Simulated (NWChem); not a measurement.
Molecule: CH5Cl2NSi; SMILES CN[SiH](Cl)Cl

```xyz
10

Si     0.0255     0.1380    -0.3802
Cl    -0.5369     2.1288    -0.2755
Cl     1.6805    -0.1169     0.8709
N     -1.3529    -0.7885     0.0609
C     -1.4124    -2.2402    -0.0333
H      0.4792    -0.2340    -1.7521
H     -1.9734    -0.3799     0.7655
H     -1.0265    -2.7664     0.8701
H     -2.4529    -2.5836    -0.2137
H     -0.8069    -2.5846    -0.8971
```
Atoms are numbered in this order, from 1.

Program: NWChem. Geometry: optimised at PBE-D3(BJ)/def2-SVP. Level: PBE0/def2-SVP with SMD (1 M gas to 1 M solution), gas-phase geometry. Reactions with the solvent are ignored.

| solvent | dielectric constant | solvation free energy (kcal/mol) | cavity-dispersion-structure term (kcal/mol) | dipole in solution (D) |
|---|---|---|---|---|
| water | 78.4 | -1.2 | 2.8 | 3.15 |
| n-hexane | 1.88 | -4.1 | -2.3 | 2.80 |
| anisole | 4.22 | -4.5 | -1.5 | 2.99 |
| cyclohexanone | 15.6 | -4.7 | -0.9 | 3.11 |
| benzene | 2.27 | -4.6 | -2.4 | 2.86 |
| dimethyl sulfoxide | 46.8 | -4.0 | 0.0 | 3.14 |
